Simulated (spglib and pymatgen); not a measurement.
**Yb2Ge in Pnma**

Space group Pnma (No. 62); a = 7.4614 Å, b = 4.8177 Å, c = 8.9541 Å, α = β = γ = 90.00°

| atom | site | symmetry | x | y | z |
|---|---|---|---|---|---|
| Yb | 4c | .m. | 0.1565 | 0.2500 | 0.0760 |
| Yb | 4c | .m. | 0.0194 | 0.2500 | 0.6809 |
| Ge | 4c | .m. | 0.2514 | 0.2500 | 0.3967 |

In the conventional cell, repeated periodically, the Ge atom at (0.2514, 0.2500, 0.3967) of the first cell is replaced by Sc; no atom relaxes.

Q: What space group results, and how do the sites split?

A: Monoclinic, point group m (order 2, from 8), Pearson symbol mP12. Sites in one of the equivalent settings:

Space group Pm (No. 6); a = 7.461 Å, b = 4.818 Å, c = 8.954 Å, α = β = γ = 90.00°

| atom | site | symmetry | x | y | z |
|---|---|---|---|---|---|
| Yb | 1b | m | 0.3435 | 0.5000 | 0.5760 |
| Yb | 1a | m | 0.6565 | 0.0000 | 0.4240 |
| Yb | 1a | m | 0.1565 | 0.0000 | 0.0760 |
| Yb | 1b | m | 0.8435 | 0.5000 | 0.9240 |
| Yb | 1a | m | 0.0194 | 0.0000 | 0.6809 |
| Yb | 1b | m | 0.9806 | 0.5000 | 0.3191 |
| Yb | 1b | m | 0.4806 | 0.5000 | 0.1809 |
| Yb | 1a | m | 0.5194 | 0.0000 | 0.8191 |
| Sc | 1a | m | 0.2514 | 0.0000 | 0.3967 |
| Ge | 1b | m | 0.7486 | 0.5000 | 0.6033 |
| Ge | 1b | m | 0.2486 | 0.5000 | 0.8967 |
| Ge | 1a | m | 0.7514 | 0.0000 | 0.1033 |

The structure is the DFT-relaxed one (GGA, GGA+U or r2SCAN) of Materials Project entry mp-1694. Worked out with spglib and pymatgen to 0.01 Å.
